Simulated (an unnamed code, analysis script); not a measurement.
Records of electronic-structure calculations.

**Free-standing triangular Fe monolayer, spacing 3.024 Å: spin spirals and exchange**

The cell holds 1 atom: 1 Fe. Cell: a = 3.024 Å, b = 3.024 Å, c = 14.000 Å, α = 90.0°, β = 90.0°, γ = 120.0°. An idealised lattice of chosen spacing, in vacuum. Vacuum lies along c.

* method: LDA, PAW set soft_1 (files made for PBE); spin spirals by the generalised Bloch theorem, no spin–orbit coupling (and 2 further levels or steps)
* program: the unnamed code and analysis script 1
* settings of one run: cutoff 420 eV, 24×24×1 k-mesh, Fermi-Dirac occupations, smearing width 0.05 eV, cone angle 90 °, wavevectors 8, starting moments 3.24 μB
* notes: The fit misses by 0.45 % of the energy range, so the shells describe the path well, though few points can’t fix distant couplings. In a sheet or chain isotropic couplings alone give no order above 0 K (Mermin and Wagner), so the mean-field number is only an energy scale. The cell was taken as built, with atoms unrelaxed. In doubt: the program’s search for lower states was switched off, so a lower magnetic state than those reached may exist.
* highest frozen magnon on the path: 227 meV
* lowest point of the path: q = 0
* highest point: 186 meV a magnetic atom
* J of the nearest shell: 22.1 meV
* mean-field temperature: 773 K

No spiral that was run lies below the ferromagnetic state at q = 0, and winding the moments costs up to 186 meV a magnetic atom. The moments change by at most 1 % from their size at q = 0, so they are nearly rigid.

Measured cost of this study's runs, whether or not they are used above (unnamed code, Fe, 1 atom, cutoff 420 eV), on shared hosts:

| run | level | k-mesh | hardware | runs | wall time |
| --- | --- | --- | --- | --- | --- |
| SCF | LDA, spin-polarised | 8×8×1 | 4 threads of Arm Neoverse V2 | 1 | 1 s |
| SCF, from a saved state | LDA, spin-polarised | 20×20×1 | 4 threads of Arm Neoverse V2 | 1 | 1.7 s |
| SCF, from a saved state | LDA, spin spiral | 24×24×1 | 1 thread of Arm Neoverse V2 | 8 | 17 s to 2.7 min each |

Each time is that of one step. Some steps read the files of earlier runs, which need not all be listed here.

[Hosts, paths, dates, database ids (printed as entryN), source tags and the programs' standing remarks are cut or masked in the printed files.]
